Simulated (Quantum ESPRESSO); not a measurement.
Band energies of KYO2 at -3 % isotropic strain

```
KYO2
1.0
    1.66594     0.96183     5.95963
   -1.66594     0.96183     5.95963
    0.00000    -1.92366     5.95963
O K Y
2 1 1
Direct
  0.23140   0.23140   0.23140
  0.76860   0.76860   0.76860
  0.00000   0.00000   0.00000
  0.50000   0.50000   0.50000
```

PBEsol (Quantum ESPRESSO, PseudoDojo norm-conserving, 84 Ry, no spin-orbit coupling); path ΓLB1,BZΓX,QFP1Z,LP; energies in eV from the valence-band maximum.

| k (1/Å) | point | band 12 | band 13 | band 14 | band 15 | band 16 | band 17 | band 18 | band 19 |
|---|---|---|---|---|---|---|---|---|---|
| 0.00 | Γ | -1.93 | -1.93 | -0.21 | 0.00 | 0.00 | 5.09 | 6.39 | 6.39 |
| 0.33 |  | -1.82 | -1.77 | -0.69 | -0.21 | -0.17 | 5.78 | 5.97 | 6.89 |
| 0.77 |  | -1.77 | -1.48 | -1.00 | -0.39 | -0.33 | 5.13 | 6.43 | 7.38 |
| 1.10 | L | -1.47 | -1.17 | -1.08 | -0.70 | -0.37 | 4.94 | 6.16 | 7.63 |
| 1.57 |  | -1.87 | -1.17 | -1.04 | -0.97 | -0.31 | 5.88 | 6.74 | 7.25 |
| 1.80 | B1 | -1.71 | -1.43 | -1.01 | -0.97 | -0.40 | 5.73 | 6.56 | 7.20 |
| 1.80 | B | -1.71 | -1.43 | -1.01 | -0.97 | -0.40 | 5.73 | 6.56 | 7.20 |
| 1.91 |  | -1.75 | -1.35 | -1.00 | -0.98 | -0.45 | 5.53 | 6.27 | 7.65 |
| 2.23 |  | -1.91 | -1.43 | -0.89 | -0.87 | -0.23 | 5.39 | 5.60 | 7.84 |
| 2.66 |  | -2.09 | -1.73 | -0.53 | -0.47 | -0.21 | 5.64 | 6.18 | 6.74 |
| 2.99 | Z | -1.85 | -1.85 | -1.02 | -0.14 | -0.14 | 6.06 | 6.48 | 6.59 |
| 3.09 |  | -1.86 | -1.86 | -0.92 | -0.12 | -0.12 | 5.96 | 6.48 | 6.56 |
| 3.41 |  | -1.93 | -1.93 | -0.28 | -0.01 | -0.01 | 5.18 | 6.40 | 6.40 |
| 3.52 | Γ | -1.93 | -1.93 | -0.21 | 0.00 | 0.00 | 5.09 | 6.39 | 6.39 |
| 3.81 |  | -1.85 | -1.78 | -0.58 | -0.22 | -0.18 | 5.73 | 6.08 | 6.63 |
| 4.11 |  | -1.85 | -1.71 | -0.99 | -0.63 | -0.20 | 5.90 | 6.29 | 7.25 |
| 4.51 |  | -1.51 | -1.42 | -1.21 | -0.68 | -0.23 | 5.99 | 6.35 | 7.40 |
| 4.81 | X | -1.65 | -1.45 | -1.01 | -0.97 | -0.37 | 5.78 | 6.76 | 6.97 |
| 4.81 | Q | -1.65 | -1.45 | -1.01 | -0.97 | -0.37 | 5.78 | 6.76 | 6.97 |
| 5.16 |  | -1.60 | -1.43 | -0.70 | -0.54 | -0.31 | 4.36 | 6.99 | 8.13 |
| 5.40 | F | -1.64 | -1.50 | -0.73 | -0.20 | -0.18 | 3.93 | 7.04 | 8.53 |
| 5.40 | P1 | -1.61 | -1.41 | -0.86 | -0.28 | -0.21 | 4.08 | 7.02 | 8.09 |
| 5.49 |  | -1.61 | -1.36 | -0.97 | -0.23 | -0.21 | 4.09 | 7.03 | 8.01 |
| 5.83 |  | -1.72 | -1.62 | -0.99 | -0.28 | -0.13 | 4.67 | 6.66 | 7.24 |
| 6.09 |  | -2.04 | -1.73 | -0.62 | -0.35 | -0.24 | 5.44 | 6.45 | 6.77 |
| 6.43 | Z | -1.85 | -1.85 | -1.02 | -0.14 | -0.14 | 6.06 | 6.48 | 6.59 |
| 6.43 | L | -1.47 | -1.17 | -1.08 | -0.70 | -0.37 | 4.94 | 6.16 | 7.63 |
| 6.79 | P | -1.61 | -1.41 | -0.86 | -0.28 | -0.21 | 4.08 | 7.02 | 8.09 |

The PBEsol gap is indirect, 3.93 eV, from Γ to F; the smallest direct gap is 4.11 eV.

Geometry strained from the cell relaxed with PBEsol, atoms relaxed again.

The structure is a Materials Project entry; no match was found in the copy of COD used, and its stability was not checked.
